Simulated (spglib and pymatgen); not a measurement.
# Yb$_{2}$GeSe$_{4}$ in P2₁/m

Space group P2₁/m (No. 11); a = 6.7977 Å, b = 7.0528 Å, c = 8.0278 Å, α = 90.00°, β = 107.58°, γ = 90.00°

| atom | site | symmetry | x | y | z |
|---|---|---|---|---|---|
| Yb | 2e | m | 0.7263 | 0.2500 | 0.0546 |
| Yb | 2e | m | 0.2664 | 0.7500 | 0.4390 |
| Ge | 2e | m | 0.2625 | 0.2500 | 0.1946 |
| Se | 2e | m | 0.0689 | 0.2500 | 0.8972 |
| Se | 2e | m | 0.0632 | 0.2500 | 0.3877 |
| Se | 4f | 1 | 0.4961 | 0.0041 | 0.7438 |

Q: Describe the stacking of atomic layers parallel to (001) and the surface mesh of an ideal cut.

A: Surface mesh 6.798 Å × 7.053 Å, angle 90.0°, area 47.94 Å². The stacking repeats (up to a lateral shift) every 7.653 Å. Layers (atoms within 0.1 Å grouped), per mesh:

```
layer  height (Å)  atoms  formal charge  gap to next (Å)
-----  ----------  -----  -------------  ---------------
1            0.00     Se             -2             0.39
2            0.39     Yb             +3             0.93
3            1.33     Yb             +3             0.39
4            1.72     Se             -2             1.01
5            2.73    Se2             -4             0.47
6            3.20     Ge             +2             0.70
7            3.90     Se             -2             0.37
8            4.27     Yb             +3             0.84
9            5.10     Yb             +3             0.37
10           5.47     Se             -2             0.70
11           6.17     Ge             +2             0.47
12           6.65    Se2             -4             1.01
```

With formal charges Yb +3, Ge +2, Se -2: the layers are charged, but a repeat unit that starts at layer 3 has no dipole, Tasker type II (non-polar for that cut).

Structure: Materials Project mp-1103961, relaxed with DFT. By spglib and pymatgen, symprec 0.01 Å.
